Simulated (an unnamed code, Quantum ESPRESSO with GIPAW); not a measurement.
# Working through the 35Cl shielding tensor of BaHClO

A GIPAW calculation (PBEsol, plane-wave PAW, Quantum ESPRESSO with GIPAW in a patched development version; no macroscopic shape term) gives this shielding tensor, in ppm and Cartesian axes, for one Cl site of BaHClO (atom 5; bound to Ba5; site symmetry m):

```
    774.09        0.00      -22.60
      0.00      784.00        0.00
    -20.65        0.00      782.29
```

The cell is the Pnma form of a database entry, atoms relaxed, static and at 0 K, with no spin-orbit coupling beside its heavy atoms.

Shifts follow from reference lines fitted to measured solids with this functional and these files. 35Cl: δ = (909.6 − σ) / 1.084, zero at aqueous Cl-, fitted to 5 measured values, from AlCl3, CuCl, KCl, LiCl and NaCl, with a scatter of 4.3 ppm r.m.s., with σ taken with the shape term of a sphere (9.7 ppm here). Kinds of site that fitted badly were split off after the misses were seen, so the scatter is that of the points kept.

**Task.** Find the isotropic shielding, the principal values, span and skew, and the reduced anisotropy and asymmetry, and turn them into shifts.

1. The isotropic value is a third of the trace: (774.09 + 784.00 + 782.29) / 3 = 780.1 ppm.

2. Line positions depend to first order on the symmetric part alone, (σ + σᵀ)/2. The antisymmetric part, at most 1.0 ppm here, drops out. Less the isotropic value, the symmetric part is

```
     -6.04        0.00      -21.62
      0.00        3.87        0.00
    -21.62        0.00        2.16
```

3. For this traceless matrix D, let p = tr(D²)/6 = 165.2 and q = det(D)/2 = -931.0. With φ = arccos(q / p^(3/2)) / 3 = 38.67°, the eigenvalues are 2√p cos(φ + 120°·m): 20.1, 3.9 and -23.9. So σ11 = 756.2, σ22 = 784.0 and σ33 = 800.2 ppm.

4. Span Ω = σ33 − σ11 = 44.0 ppm. Skew κ = 3(σ_iso − σ22)/Ω = -0.26.

5. In the Haeberlen order, zz is the value farthest from σ_iso (756.2), yy the nearest (784.0). The reduced anisotropy is σ_zz − σ_iso = -23.9 ppm and η = (σ_yy − σ_xx)/(σ_zz − σ_iso) = 0.68.

6. On the shift scale δ = (909.6 − σ − 9.7) / 1.084: δ_iso = 110.5 ppm, δ11 = 132.6, δ22 = 106.9, δ33 = 92.0 ppm. From the shielding alone, a static powder pattern of a rigid site has its edges at δ11 and δ33 and its peak at δ22; the quadrupolar coupling of this nucleus reshapes it and can swamp it. The line's scatter, 4.3 ppm, is the least error to expect on δ_iso. The slope was fitted to isotropic values, so its use on principal values is an assumption. The sphere's term is a rough estimate taken as isotropic; its anisotropy can move the principal values by a few ppm, most in hexagonal and trigonal cells, where this build's susceptibility is unreliable.

Measured cost of this study's runs, whether or not they are used above (PBEsol, BaHClO, 16 atoms), on shared hosts:

| program | run | k-mesh | cutoff | hardware | wall time |
| --- | --- | --- | --- | --- | --- |
| unnamed code | SCF and fields at the nuclei | 3×4×2 | 420 eV | 4 threads of Arm Neoverse V1 | 4.8 s |

Each time is that of one step. Some steps read the files of earlier runs, which need not all be listed here.

[Banner, clock, file and message-heading lines were taken out of the pw.x and gipaw.x logs.]

[Logs are printed without paths, hosts, clocks, repeated set-up lines and the standing remarks that a program may print on its own settings, such as how far it seeks lower states.]

[Hosts, paths, dates, database ids (printed as entryN), source tags and the programs' standing remarks are cut or masked in the printed files.]

[This study's Quantum ESPRESSO runs used a patched development version (8.0dev).]
